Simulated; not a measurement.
## Pb2C (model cell, started as antifluorite): a soft mode frozen in

Wanted: the energy along a soft mode of Pb2C (model cell, started as antifluorite) and the structure at the end.

Program: an electronic-structure code. Level of theory: DFT PBEsol, scalar-relativistic, plane waves, PAW; PAW set soft_1. Results are calculated unless marked as measured.

The structure was built from a prototype and need not be the compound's stable phase.

### Step 1. Set-up

Symmetry: Fm-3m, No. 225, cubic system. The conventional cell has a = 6.489 Å, b = 6.489 Å, c = 6.489 Å, α = 90.00°, β = 90.00°, γ = 90.00°. Nearest to C lie 8 Pb at 2.81 Å. Pb has 4 C at 2.81 Å nearest. Farther neighbours are not listed.

### Step 2. Phonons on a q mesh

The cell comes from relaxations at this level that are not shown. Stability and thermal properties need the whole zone. Linear response on a 4×4×4 q mesh gives force constants as far as a supercell of that size would.

The input, input.yaml:

```yaml
crystal:
  lattice:
    - [0.0, 3.244667677, 3.244667677]
    - [3.244667677, 0.0, 3.244667677]
    - [3.244667677, 3.244667677, 0.0]
  atoms:
    - { symbol: C, position: [0.0, 0.0, 0.0] }
    - { symbol: Pb, position: [0.25, 0.25, 0.25] }
    - { symbol: Pb, position: [0.75, 0.75, 0.75] }
kpoints:
  mp_grid: { grid: [12, 12, 12] }
hamiltonian:
  xc: pbesol
  pseudopotentials: { kind: paw, paw: { folder: soft_1 }, xc_functional: pbe }
scf:
  occupations: { method: methfessel_paxton, width: 0.2 }
output:
  eigenvalues: true
phonons:
  method: dfpt
  qmesh: [4, 4, 4]
  temperatures: { t_max: 1000, t_step: 50 }
  qpath:
    path:
      - [[0.0, 0.0, 0.0], [0.5, 0.0, 0.5], [0.625, 0.25, 0.625]]
      - [[0.375, 0.375, 0.75], [0.0, 0.0, 0.0], [0.5, 0.5, 0.5], [0.5, 0.25, 0.75], [0.5, 0.0, 0.5]]
    npoints: 10
```

Launch:

```
$ dft run input.yaml --threads 4 --pin off --max-ram 10240MiB --backend cpu --events-out ev --progress --plain --runs-dir out
```

Numbers of over 12 decimals in the logs are rounded to 6 here.

The program printed:

```text
Warning: phonons: the dynamical matrix that this run interpolates holds no multipole term above the dipole-dipole one, and a site of this crystal is no centre of inversion, so its interpolated transverse optical and acoustic branches and sound speeds can stay off near Gamma, and the density of states and the thermodynamics with them. What a run solves at a wave vector of phonons.qpoints, Gamma apart, where the deck admits one, is free of this, and under fd what a larger phonons.supercell samples
Engine: dft, aarch64-unknown-linux-gnu
Pseudopotentials: kind: paw
Pseudopotential: C, paw, valence charge 4, recommended cutoff 420 eV (normal), soft_1/C.paw
Pseudopotential: Pb, paw, valence charge 14, recommended cutoff 420 eV (normal), soft_1/Pb.paw
Functional definition: PBEsol
  exchange = pbesol_x
  correlation = pbesol_c
Crystal: 3 atoms, lattice volume = 68.319 Å³
Basis set: ecut = 420 eV, 1363 PW (Γ), exchange–correlation on 64×64×64 points (8 copies of the dense FFT grid, shifted against one another)
Bands: 20, of which v1, the nominal top of the filled ones, is band 16 counted from 1 (15 counted from 0)
Symmetry: 48 space group operations
k-points: 72 of 1728
Non-local potential: C, projectors of the file, l = 0: 2, l = 1: 2, l = 2: 1
Non-local potential: Pb, projectors of the file, l = 0: 2, l = 1: 2, l = 2: 2, l = 3: 1
PAW form: soft (Blöchl's): semilocal exchange-correlation on the pseudo side does not see the compensation charge
PAW frozen core: C, regenerated for the run's functional, and the local potential with it (the file was generated under x = pbe(κ = 0.804, μ = 0.219515), c = pbe(β = 0.066725))
PAW frozen core: Pb, regenerated for the run's functional, and the local potential with it (the file was generated under x = pbe(κ = 0.804, μ = 0.219515), c = pbe(β = 0.066725))
PAW one-centre angular grid: C, 110 points (default); XC on 64 Gauss nodes
PAW one-centre angular grid: Pb, 590 points (default); XC on 64 Gauss nodes
Initial density: superposition of atomic densities (chi_scale 0.1, normalization cell, long waves kept (reshape's long-wave potential 0.00 eV rms))
Initial wavefunctions: pseudopotential atomic-orbital guess
Functional: x = pbesol(κ = 0.804, μ = 0.123457), c = pbesol(β = 0.046)
SCF iter   1: F=—  HF=-23757.643038 eV  |F-HF|=—  |Δ(HF+E_count)|=         —  Δρ=5.13e-2  dr2=4.48e0  ethr=3.10e-3  ⟨swp⟩=5.9  Hψ=7086  notcnv=0
preconditioner: auto → Kerker (q_TF=auto, 2.404 Å⁻¹)  [metal: Δε(μ)=0.049 eV  Ē_g=14.590 eV  σ=0.200 eV  W_gap=0.20  n_scr=14 (ndim 8)  ℏωp=25.4 eV  f_vac=0.000  D(μ)=0.32/eV (n_scr^D=0)]
SCF iter   2: F=—  HF=-23757.125285 eV  |F-HF|=—  |Δ(HF+E_count)|=   5.18e-1  S|Δr|=    0.00e0  Δρ=2.84e-2  dr2=1.48e0  ethr=3.10e-3  ⟨swp⟩=1.9  Hψ=2215  notcnv=0
preconditioner: auto → none  [insulator: Δε(μ)=0.157 eV  Ē_g=14.755 eV  σ=0.200 eV  W_gap=0.60  n_scr=14 (ndim 8)  ℏωp=25.4 eV  f_vac=0.000  D(μ)=0.33/eV (n_scr^D=0)  ε∞_Penn≈4.0]
SCF iter   3: F=—  HF=-23756.846230 eV  |F-HF|=—  |Δ(HF+E_count)|=   2.79e-1  S|Δr|=    0.00e0  Δρ=1.80e-3  dr2=1.22e-3  ethr=3.10e-3  ⟨swp⟩=2.0  Hψ=1916  notcnv=0
SCF iter   4: F=—  HF=-23756.848368 eV  |F-HF|=—  |Δ(HF+E_count)|=   2.14e-3  S|Δr|=    0.00e0  Δρ=4.49e-4  dr2=1.01e-4  ethr=3.81e-6  ⟨swp⟩=2.3  Hψ=3107  notcnv=0
SCF iter   5: F=—  HF=-23756.848407 eV  |F-HF|=—  |Δ(HF+E_count)|=   3.89e-5  S|Δr|=    0.00e0  Δρ=1.86e-4  dr2=1.80e-5  ethr=3.14e-7  ⟨swp⟩=2.0  Hψ=2596  notcnv=0
SCF iter   6: F=—  HF=-23756.848403 eV  |F-HF|=—  |Δ(HF+E_count)|=   4.02e-6  S|Δr|=    0.00e0  Δρ=1.64e-5  dr2=1.05e-7  ethr=5.62e-8  ⟨swp⟩=2.0  Hψ=2542  notcnv=0
SCF iter   7: F=—  HF=-23756.848407 eV  |F-HF|=—  |Δ(HF+E_count)|=   3.59e-6  S|Δr|=    0.00e0  Δρ=3.29e-6  dr2=4.26e-9  ethr=3.27e-10  ⟨swp⟩=2.0  Hψ=1689  notcnv=0
SCF iter   8: F=-23756.848407 eV  HF=-23756.848407 eV  |F-HF|=0.00e0  |Δ(HF+E_count)|=  3.09e-10  S|Δr|=    0.00e0  Δρ=1.49e-7  dr2=8.71e-12  ethr=1.00e-12  ⟨swp⟩=6.4  Hψ=9435  notcnv=0
SCF 1 converged in 8 iterations: F = -23756.848407 eV  dr2 = 8.71e-12
  greatest PAW one-centre occupation: 0.979 electrons in one spin orbital (limit 2), on the Pb atom at site 2 (counted from 0), in its partial waves of l = 2
Initial density: read from a saved state, or passed on in memory by an earlier SCF of this step, an earlier step, the calling program or the single point that the run made first
iter 1 solved again at ethr=8.00e-8 eV; its pass at ethr=3.10e-3 eV (dr2=2.56e-5 eV) is discarded
SCF iter   1: F=—  HF=-23756.848407 eV  |F-HF|=—  |Δ(HF+E_count)|=         —  Δρ=4.76e-7  dr2=8.34e-11  ethr=8.00e-8  ⟨swp⟩=3.3  Hψ=11771  notcnv=0
eigensolver tolerance schedule: the retry pair's looser diagonalisation over-reported the residual by 306870.33 of it (diagonalisation noise at an unbounded share of the residual, at the tolerance the schedule requests for it); recorded, not acted on — ethr = c·dr2/N_el stays at c = 1.0e-1
preconditioner: auto → Kerker (q_TF=auto, 2.404 Å⁻¹)  [metal: Δε(μ)=0.077 eV  Ē_g=15.028 eV  σ=0.200 eV  W_gap=0.31  n_scr=14 (ndim 8)  ℏωp=25.4 eV  f_vac=0.005  D(μ)=0.35/eV (n_scr^D=0)]
SCF iter   2: F=—  HF=-23756.848407 eV  |F-HF|=—  |Δ(HF+E_count)|=   4.28e-7  S|Δr|=    0.00e0  Δρ=2.52e-7  dr2=2.74e-11  ethr=1.00e-12  ⟨swp⟩=3.9  Hψ=3908  notcnv=0
SCF iter   3: F=—  HF=-23756.848407 eV  |F-HF|=—  |Δ(HF+E_count)|=  7.28e-12  S|Δr|=    0.00e0  Δρ=1.71e-7  dr2=1.27e-11  ethr=1.00e-12  ⟨swp⟩=3.8  Hψ=4205  notcnv=0
SCF iter   4: F=-23756.848407 eV  HF=-23756.848407 eV  |F-HF|=1.46e-11  |Δ(HF+E_count)|=  3.64e-12  S|Δr|=    0.00e0  Δρ=3.07e-8  dr2=7.52e-13  ethr=1.00e-12  ⟨swp⟩=2.7  Hψ=2937  notcnv=0
SCF 2 converged in 4 iterations: F = -23756.848407 eV  dr2 = 7.52e-13
phonons: the bands overlap, so this run is a metal and interpolates without the dipole-dipole term. If the crystal is really an insulator or semiconductor, its LO-TO splitting is missing
NSCF: frozen V_eff on 72 k-points
NSCF: frozen V_eff on 163 k-points
DFPT response loops at q = (0, 0, 0) (fractional): preconditioner auto → Kerker (q_TF=auto, 2.404 Å⁻¹) (partly filled bands, converged f_vac=0.005); β = 1.00, the filter's whole step (`scf.mixing.beta` (0.50) is not read by the response loops under this deck's `scf.mixing.preconditioner`; to damp them name `kerker` or `kerker_dos`, under which they read `scf.mixing.beta`, and type it under 1.00, their step now; both keys bind the ground state too); Broyden in place of MSR1
NSCF: frozen V_eff on 1872 k-points
DFPT response loops at q = (0, 0, 0.25) (fractional): mixed as the last ones told, above
NSCF: frozen V_eff on 952 k-points
DFPT response loops at q = (0, 0, -0.5) (fractional): mixed as the last ones told, above
NSCF: frozen V_eff on 1020 k-points
DFPT response loops at q = (0, 0.25, 0.25) (fractional): mixed as the last ones told, above
NSCF: frozen V_eff on 3456 k-points
DFPT response loops at q = (0, 0.25, -0.5) (fractional): mixed as the last ones told, above
NSCF: frozen V_eff on 1872 k-points
DFPT response loops at q = (0, 0.25, -0.25) (fractional): mixed as the last ones told, above
NSCF: frozen V_eff on 560 k-points
DFPT response loops at q = (0, -0.5, -0.5) (fractional): mixed as the last ones told, above
NSCF: frozen V_eff on 1020 k-points
DFPT response loops at q = (0.25, -0.5, -0.25) (fractional): mixed as the last ones told, above
SCF converged after 8 iterations
Stability not checked: this state was not tested for a lower state beside it, because cold or Methfessel-Paxton smearing, or corrected tetrahedra, fill the levels in a way that the test cannot read (fill_not_monotonic; see scf.lower_state_search)
Free energy (F): -23756.848407 eV
Harris-Foulkes:  -23756.848407 eV  (|F-HF|=0.00e0)
Internal energy: -23756.850448 eV  (E = F + TS)
E sigma→0 (E₀):  -23756.848917 eV
Entropy (-TS):   0.002041 eV (0.680 meV/atom)
Fermi energy:    10.672386 eV
--- Per-component energies (eV) ---
  E_band       = -61.525225
  E_kinetic    = 662.275756
  E_local      = -2069.174671  (includes V_loc(G=0)·N_el)
  E_nonlocal   = 640.765230
  E_hartree    = 790.941372
  E_xc         = -453.481805
  E_vxc        = -331.796380  (∫ρ·V_xc dr)
  E_paw        = -20579.646415  (= ΣΔE_a)
  E_vpaw       = -545.477891  (= ΣTr[D̂ρ^β])
  E_aug_tail   = -0.000010  (compensation charges beyond the density's cutoff)
  E_ewald      = -2748.675347
  E_core_change = 0.145441  (= ΣΔE_core)
  E_smearing   = 0.002041  (= −TS)
  E_closure    = 0.000000  (closes the sum)
  Σ components = -23756.848407   (vs F -23756.848407, Δ=0.00e0)
--- Band table (eV; the first three rows and the last of 72) ---
  k-point 0: bands = [... 12 lower, 6.1948, 9.5047, 9.5047, 9.5047, 10.3977, 10.3977, 10.3977, 15.6310]
  k-point 1: bands = [... 12 lower, 5.9121, 9.2437, 9.3353, 9.3353, 10.6142, 10.6142, 11.1189, 15.2697]
  k-point 2: bands = [... 12 lower, 5.2521, 9.0519, 9.0519, 9.3213, 11.0097, 11.0097, 12.1380, 14.8937]
  k-point 71: bands = [... 12 lower, 2.0044, 6.0769, 10.0427, 10.0427, 10.5122, 12.1116, 14.7621, 14.7621]
--- Phonons (Γ-DFPT): 2 representative perturbations + reference (Σ response iterations 7) ---
  ASR residual: 1.227e-4 → 0.000e0 eV/Å²; symmetrization residual: 1.415e-6 eV/Å²
  ASR residual per site (eV/Å²): 1.23e-4 2.37e-5 2.37e-5
  Γ frequencies (cm⁻¹): 0.00 0.00 0.00 100.35 100.35 100.35 121.37 121.37 121.37
--- Phonons (arbitrary-q DFPT): 8 irreducible q on the 4×4×4 mesh ---
  q = [0.0000, 0.0000, 0.0000] (star 1, of the zone-centre solve; hermiticity 7.09e-7, symmetrization 3.88e-12): -0.00 0.00 0.00 100.35 100.35 100.35 121.37 121.37 121.37
  q = [0.0000, 0.0000, 0.2500] (star 8, 2 solved perturbations on 936 of 1728 k-point pairs; hermiticity 4.82e-7, symmetrization 1.35e-12): 33.66 33.66 49.65 91.12 91.12 92.12 135.23 135.23 225.37
  q = [0.0000, 0.0000, -0.5000] (star 4, 2 solved perturbations on 476 of 1728 k-point pairs; hermiticity 2.69e-6, symmetrization 8.76e-7): 64.49 64.49 70.77 70.77 70.96 84.23 129.67 129.67 170.97
  q = [0.0000, 0.2500, 0.2500] (star 6, 4 solved perturbations in 1608 linear systems a pass and spin channel, the states on 510 of 1728 k-point pairs; hermiticity 9.19e-7, symmetrization 3.21e-13): -20.77 -20.77 67.56 79.22 99.53 99.53 129.83 129.83 225.72
  q = [0.0000, 0.2500, -0.5000] (star 24, 4 solved perturbations in 5328 linear systems a pass and spin channel, the states on 1728 of 1728 k-point pairs; hermiticity 2.82e-7, symmetrization 9.12e-10): 29.86 30.80 35.17 87.70 91.13 97.61 103.63 122.16 205.16
  q = [0.0000, 0.2500, -0.2500] (star 12, 4 solved perturbations in 2892 linear systems a pass and spin channel, the states on 936 of 1728 k-point pairs; hermiticity 3.51e-7, symmetrization 3.95e-12): -18.07 63.53 67.52 68.03 78.38 102.78 139.43 171.01 179.68
  q = [0.0000, -0.5000, -0.5000] (star 3, 4 solved perturbations in 886 linear systems a pass and spin channel, the states on 280 of 1728 k-point pairs; hermiticity 8.06e-8, symmetrization 3.94e-9): -24.27 5.97 5.97 61.05 61.05 100.04 100.04 110.44 231.60
  q = [0.2500, -0.5000, -0.2500] (star 6, 4 solved perturbations in 1544 linear systems a pass and spin channel, the states on 510 of 1728 k-point pairs; hermiticity 6.20e-6, symmetrization 2.32e-6): -81.14 -23.21 -8.61 69.13 69.13 107.80 112.25 178.22 178.22
  sum rule: each row above includes the acoustic sum rule's correction from the zone centre's row sums; it moved no ω² by more than (1.67 cm⁻¹)²
  mesh force constants: q→R imaginary residual 8.35e-18; ASR residual 1.227e-4 → 0.000e0 eV/Å²; symmetrization residual 1.332e-15 eV/Å²
  interpolated dispersion: 62 rows × 9 modes
  density of states and harmonic sums: on the 20×20×20 q-mesh, interpolated from the force constants of a 4×4×4 supercell (no non-analytic term)
  largest difference from the sums on the solved wave vectors: F 2.05e-2 eV, S 2.25e-5 and C_V 1.48e-6 eV/K
  zero-point energy: 0.050137 eV/cell   skipped modes (ω ≤ 0): 214, of them read as no rigid motion or as one in doubt: 211 (7.669e-1 modes/cell left out, lowest -81.14 cm⁻¹)   left out of the sums: 8.53e-2 of the cell's modes: C_V's classical limit lies that fraction below 3 k_B per atom; for a crystal, a wire or a layer, F and S can be off by more, and a phonons.interpolated_qmesh denser along its periods is the remedy for the sampling
```

Elapsed: 10 min, on 4 threads of Arm Neoverse V2, shared host; peak memory 5.2 GiB.

In the SCF lines HF is the Harris–Foulkes energy and dr2 the Hartree energy of the density residual, in eV; the loop may stop once dr2 is under the threshold and the program's other checks hold. Hψ counts applications of the Hamiltonian.

Numbers from this step:

```yaml
volume_per_atom: 22.77 Å³
gap_on_the_k_mesh: 0 eV
sum_rule_residual_before_enforcement: 1.23e-4 eV/Å²
lowest_frequency_on_the_path: -81.14 cm⁻¹
point_group: m-3m
highest_frequency_on_the_path_or_at_a_solved_wavevector: 234.2 cm⁻¹
highest_optical_mode_at_the_zone_centre_no_lo_to_term: 121.4 cm⁻¹
lowest_optical_zone_centre_mode: 100.3 cm⁻¹
lowest_mode_on_the_q_mesh_acoustic_modes_at_gamma_apart: -81.14 cm⁻¹
```

Frequencies (cm⁻¹) solved at each irreducible wavevector; negative means imaginary. Frequencies by wavevector, by row:

```tsv
q in reciprocal lattice units	star	mode 1	mode 2	mode 3	mode 4	mode 5	mode 6	mode 7	mode 8	mode 9
0 0 0	1	0	0	0	100.3	100.3	100.3	121.4	121.4	121.4
0 0 0.25	8	33.7	33.7	49.6	91.1	91.1	92.1	135.2	135.2	225.4
0 0 -0.5	4	64.5	64.5	70.8	70.8	71	84.2	129.7	129.7	171
0 0.25 0.25	6	-20.8	-20.8	67.6	79.2	99.5	99.5	129.8	129.8	225.7
0 0.25 -0.5	24	29.9	30.8	35.2	87.7	91.1	97.6	103.6	122.2	205.2
0 0.25 -0.25	12	-18.1	63.5	67.5	68	78.4	102.8	139.4	171	179.7
0 -0.5 -0.5	3	-24.3	6	6	61	61	100	100	110.4	231.6
0.25 -0.5 -0.25	6	-81.1	-23.2	-8.6	69.1	69.1	107.8	112.2	178.2	178.2
```

Interpolated from a 4×4×4 q mesh. Phonon branches along the path, in cm⁻¹:

```tsv
point	branch 1	branch 2	branch 3	branch 4	branch 5	branch 6	branch 7	branch 8	branch 9
Γ	0	0	0	100	100	100	121	121	121
halfway	-21	-21	68	79	100	100	130	130	226
X	-24	6	6	61	61	100	100	110	232
halfway	-24	18	20	64	64	98	99	114	225
U	-23	36	37	77	77	96	100	120	209
jump to K	-23	36	37	77	77	96	100	120	209
halfway	-14	49	65	81	81	101	139	161	214
Γ	0	0	0	100	100	100	121	121	121
halfway	34	34	50	91	91	92	135	135	225
L	64	64	71	71	71	84	130	130	171
halfway	32	34	58	72	82	99	108	163	168
W	-81	-23	-9	69	69	108	112	178	178
halfway	-43	-24	2	37	92	103	111	113	219
X	-24	6	6	61	61	100	100	110	232
```

The phonon branches as a text plot (rows in cm⁻¹):

```
    228 |      *********                    **                ***
    214 |    **         ***     **         *  *              *
    201 |                  *   *  **           *            *
    188 |   *               *             *                *
    175 |                    **     *           ***    ****
    162 |  *                   **        *         *****   *
    149 |                   *    ***                *
    136 | ******             *****  **  *  *********        *
    123 |**             *****     *********        **        *
    109 |       * ******   *                         ************
     96 |*************************************      ****      ***
     83 |   ****  **      ***** **           **********     **
     70 |    ***    *  ***  *****              *************   **
     57 |   *   *    **     *  * *           **** **  *    **  **
     44 |        *         *    ****       ****     ** *     *
     31 |  *            ***       ***     ***         **      *
     17 | *       **   *            **  ***            **      *
      4 |*           **              ****               *     ***
     -9 | ***       *           ******                   *****
    -22 |    *******************                         ********
    -35 |                                               *
    -48 |
    -61 |                                                    *
    -75 |                                                ****
         Γ           X  U|K            Γ         L        W     X
```

Symmetry leaves 8 wavevectors to solve. The lowest mode among them, the acoustic zeros apart, lies at q = (0.25, -0.5, -0.25) and is imaginary, 81.1i cm⁻¹, so the energy falls along it.

### Step 3. The mode frozen in, largest atomic shift 0 Å

The mode followed lies at q = (0.25, -0.5, -0.25) with frequency 81.1i cm⁻¹, the softest among the wavevectors solved. At small amplitude the distorted cell has space group no. 141 by a symmetry search on the positions. The undistorted cell that holds it gives the zero of energy on the same k mesh.

System of this step: Pb2C (model cell, started as antifluorite). The structure is cubic, space group Fm-3m (No. 225). The conventional cell has a = 6.489 Å, b = 6.489 Å, c = 6.489 Å, α = 90.00°, β = 90.00°, γ = 90.00°. C has 8 Pb at 2.81 Å nearest. Nearest to Pb lie 4 C at 2.81 Å. Farther neighbours are not listed.

The input, input.yaml:

```yaml
crystal:
  lattice:
    - [0.0, 0.0, -6.4893353541]
    - [6.4893353541, 0.0, 0.0]
    - [3.244667677, -6.4893353541, -3.244667677]
  atoms:
    - { symbol: C, position: [0.75, 0.25, 0.5] }
    - { symbol: C, position: [0.25, 0.75, 0.5] }
    - { symbol: C, position: [0.5, 0.5, 0.0] }
    - { symbol: C, position: [0.0, 0.0, 0.0] }
    - { symbol: Pb, position: [0.625, 0.625, 0.25] }
    - { symbol: Pb, position: [0.125, 0.125, 0.25] }
    - { symbol: Pb, position: [0.375, 0.875, 0.75] }
    - { symbol: Pb, position: [0.875, 0.375, 0.75] }
    - { symbol: Pb, position: [0.375, 0.375, 0.75] }
    - { symbol: Pb, position: [0.875, 0.875, 0.75] }
    - { symbol: Pb, position: [0.125, 0.625, 0.25] }
    - { symbol: Pb, position: [0.625, 0.125, 0.25] }
kpoints:
  mp_grid: { grid: [6, 6, 6] }
hamiltonian:
  xc: pbesol
  pseudopotentials: { kind: paw, paw: { folder: soft_1 }, xc_functional: pbe }
scf:
  occupations: { method: methfessel_paxton, width: 0.2 }
output:
  forces: true
  stress: true
  eigenvalues: true
```

The program printed:

```text
[...]
Crystal: 12 atoms, lattice volume = 273.275 Å³
Basis set: ecut = 420 eV, 5397 PW (Γ), exchange–correlation on 90×90×108 points (8 copies of the dense FFT grid, shifted against one another)
Bands: 77, of which v1, the nominal top of the filled ones, is band 64 counted from 1 (63 counted from 0)
Symmetry: 64 space group operations
[...]
k-points: 30 of 216
[...]
k-point 0: bands = [... 60 lower, 10.0414, 10.0414, 10.0414, 10.0414, 10.3973, 10.3973, 10.3995, 10.5111, ... 9 higher]
  k-point 1: bands = [... 60 lower, 9.0172, 9.5832, 9.9364, 9.9364, 10.8886, 10.8886, 11.0165, 11.2324, ... 9 higher]
  k-point 2: bands = [... 60 lower, 9.1184, 9.1184, 9.3343, 9.7505, 11.6438, 11.6438, 11.9067, 11.9386, ... 9 higher]
  k-point 29: bands = [... 60 lower, 9.9717, 9.9717, 10.2651, 10.2651, 11.7746, 11.7746, 12.0783, 12.0783, ... 9 higher]
[key lines of the parts left out:]
SCF converged after 8 iterations
Free energy (F): -95027.400746 eV
Fermi energy:    10.751568 eV
P = ⅓ Tr σ = -0.0005 GPa (-0.005 kbar)
```

It took 9.4 s on 4 threads; peak memory 1.1 GiB; 37 s of CPU time.

This step gave:

```yaml
pressure: -4.73e-4 GPa
energy_from_the_undistorted_cell: 0 meV/atom
```

The run ends at a pressure of 0.00 GPa.

(Continued in part 2 of 2.)

[Logs are printed without paths, hosts, clocks, repeated set-up lines and the standing remarks that a program may print on its own settings, such as how far it seeks lower states.]

[Hosts, paths, dates, database ids (printed as entryN), source tags and the programs' standing remarks are cut or masked in the printed files.]
